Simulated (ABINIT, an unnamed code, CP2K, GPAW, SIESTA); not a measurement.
# Code comparison for SrO (Cm, 2 atoms in the cell)

Band-structure calculation.

```
CELL_PARAMETERS angstrom
      0.00000     2.58379     2.58379
      2.58379     0.00000     2.58379
      2.58379     2.58379     0.00000
ATOMIC_POSITIONS crystal
  Sr 0.49868 0.49862 0.50509
  O  0.00132 0.00138 0.99491
```

Shared settings, as the unnamed code writes them: kpoints.mp_grid.grid = 8 8 8; scf.occupations.method = fermi_dirac; scf.occupations.width = 0.01 eV. Potentials and cutoffs stand in the table.

```
code                                                                                                                      model  gap along the path (eV)  smallest direct gap (eV)       cutoff
------  -----------------------------------------------------------------------------------------------------------------------  -----------------------  ------------------------  -----------
unnamed                                                                                                          PBE, PAW files                     3.33                      3.41       420 eV
GPAW                                                                               PBE, GPAW PAW datasets PBE (gpaw-data 1.0.1)                     3.37                      3.46       950 eV
CP2K                                                    PBE, GPW, DZVP-MOLOPT-PBE-GTH basis, GTH-PBE potentials (POTENTIAL_UZH)                     3.40                      3.50  grid 500 Ry
SIESTA  GGA PBE, numerical atomic orbitals DZP, PseudoDojo PBE standard norm-conserving potentials (rewritten from UPF to PSML)                     3.03                      3.03  grid 350 Ry
ABINIT                                                                                              PBE, PAW (JTH v2.0 PBE PAW)                     3.33                      3.41        24 Ha
```

The spread over the programs that give each value: gap along the path within 0.37 eV; smallest direct gap within 0.47 eV.

CP2K and SIESTA use small atom-centred bases, whose incompleteness enters pressures, forces and empty levels differently from a plane-wave cutoff.

In the gap along the path, SIESTA stands apart from the plane-wave programs.

The starting cell comes from a database of computed structures (which also holds hypothetical and non-ambient phases and stackings), without a prior relaxation at this level. Its atoms were displaced at random from the sites of space group no. 225.

Left out of this page: Quantum ESPRESSO and FLEUR (not drawn, or without a comparable value).

Keys are those of the unnamed code.
